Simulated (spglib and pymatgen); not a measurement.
## K2V8O21 structure problem

Space group C2/m (No. 12); a = 15.0333 Å, b = 3.5651 Å, c = 14.8156 Å, α = γ = 90.00°, β = 91.12°

```json
[
 {"atom": "K", "site": "4i", "symmetry": "m", "x": "0.0270", "y": "0.5000", "z": "0.3119"},
 {"atom": "V", "site": "4i", "symmetry": "m", "x": "0.1878", "y": "0.5000", "z": "0.0718"},
 {"atom": "V", "site": "4i", "symmetry": "m", "x": "0.4098", "y": "0.5000", "z": "0.0763"},
 {"atom": "V", "site": "4i", "symmetry": "m", "x": "0.1681", "y": "0.0000", "z": "0.5210"},
 {"atom": "V", "site": "4i", "symmetry": "m", "x": "0.1885", "y": "0.0000", "z": "0.7289"},
 {"atom": "O", "site": "4i", "symmetry": "m", "x": "0.2867", "y": "0.5000", "z": "0.1411"},
 {"atom": "O", "site": "4i", "symmetry": "m", "x": "0.2913", "y": "0.0000", "z": "0.4723"},
 {"atom": "O", "site": "4i", "symmetry": "m", "x": "0.3829", "y": "0.0000", "z": "0.0496"},
 {"atom": "O", "site": "4i", "symmetry": "m", "x": "0.0440", "y": "0.0000", "z": "0.8236"},
 {"atom": "O", "site": "4i", "symmetry": "m", "x": "0.1117", "y": "0.0000", "z": "0.6228"},
 {"atom": "O", "site": "4i", "symmetry": "m", "x": "0.2856", "y": "0.0000", "z": "0.6853"},
 {"atom": "O", "site": "4i", "symmetry": "m", "x": "0.3384", "y": "0.0000", "z": "0.2607"},
 {"atom": "O", "site": "4i", "symmetry": "m", "x": "0.0930", "y": "0.0000", "z": "0.4416"},
 {"atom": "O", "site": "4i", "symmetry": "m", "x": "0.1941", "y": "0.0000", "z": "0.0335"},
 {"atom": "O", "site": "4i", "symmetry": "m", "x": "0.1105", "y": "0.5000", "z": "0.1443"},
 {"atom": "O", "site": "2a", "symmetry": "2/m", "x": "0.0000", "y": "0.0000", "z": "0.0000"}
]
```

Problem. Treat the ions as point charges K +1, V +5, O -2: what are the Madelung potentials and the lattice sum per formula unit?

Solution. Ewald energy -1647.50 eV per K2V8O21 (-158960 kJ/mol). Potentials: K (4i) -20.81 V, V (4i at 0.188, 0.500, 0.072) -43.81 V, V (4i at 0.410, 0.500, 0.076) -46.79 V, V (4i at 0.168, 0.000, 0.521) -55.26 V, V (4i at 0.189, 0.000, 0.729) -53.92 V, O (4i at 0.287, 0.500, 0.141) 38.01 V, O (4i at 0.291, 0.000, 0.472) 31.23 V, O (4i at 0.383, 0.000, 0.050) 40.16 V, O (4i at 0.044, 0.000, 0.824) 24.68 V, O (4i at 0.112, 0.000, 0.623) 24.49 V, O (4i at 0.286, 0.000, 0.685) 22.39 V, O (4i at 0.338, 0.000, 0.261) 27.79 V, O (4i at 0.093, 0.000, 0.442) 17.85 V, O (4i at 0.194, 0.000, 0.034) 43.58 V, O (4i at 0.110, 0.500, 0.144) 25.85 V, O (2a) 35.81 V (zero of potential: the cell average). This is the point-charge term alone, without repulsion, polarisation or covalency.

The structure is the DFT-relaxed one (GGA, GGA+U or r2SCAN) of Materials Project entry mp-581174. (spglib and pymatgen; tolerance 0.01 Å.)
